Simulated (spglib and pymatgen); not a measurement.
Space group C2/c (No. 15); a = 11.042 Å, b = 10.910 Å, c = 7.593 Å, α = γ = 90.00°, β = 130.08°

| atom | site | symmetry | x | y | z |
|---|---|---|---|---|---|
| Rb | 4e | 2 | 0.0000 | 0.2017 | 0.7500 |
| Nd | 4e | 2 | 0.0000 | 0.2247 | 0.2500 |
| W | 8f | 1 | 0.1922 | 0.4951 | 0.2193 |
| O | 8f | 1 | 0.0205 | 0.3925 | 0.4721 |
| O | 8f | 1 | 0.1348 | 0.0828 | 0.1916 |
| O | 8f | 1 | 0.2767 | 0.3444 | 0.3654 |
| O | 8f | 1 | 0.3141 | 0.0625 | 0.0606 |

List the spots of the zero-order Laue zone for the beam along [1 -1 0].

one of each Friedel pair, out to 0.59 1/Å (kinematic intensities, thin crystal, no double diffraction; above 0.5 % of the strongest):

| hkl | g (1/Å) | d (Å) | I (%) |
|---|---|---|---|
| 110 | 0.150 | 6.680 | 3.6 |
| 1 1 -1 | 0.161 | 6.225 | 5.3 |
| 111 | 0.280 | 3.575 | 2.1 |
| 1 1 -2 | 0.297 | 3.363 | 1.2 |
| 220 | 0.299 | 3.340 | 92 |
| 2 2 -2 | 0.321 | 3.113 | 100 |
| 002 | 0.344 | 2.905 | 88 |
| 3 3 -1 | 0.391 | 2.560 | 2.4 |
| 330 | 0.449 | 2.227 | 9.9 |
| 1 1 -3 | 0.459 | 2.180 | 1.5 |
| 3 3 -3 | 0.482 | 2.075 | 15 |
| 4 4 -2 | 0.517 | 1.935 | 21 |
| 4 4 -1 | 0.532 | 1.879 | 1.4 |
| 331 | 0.557 | 1.796 | 3.1 |
| 222 | 0.560 | 1.787 | 22 |
| 2 2 -4 | 0.595 | 1.681 | 56 |

Coordinates from mp-558850 of the Materials Project (computed, not measured). Worked out with spglib and pymatgen to 0.01 Å.
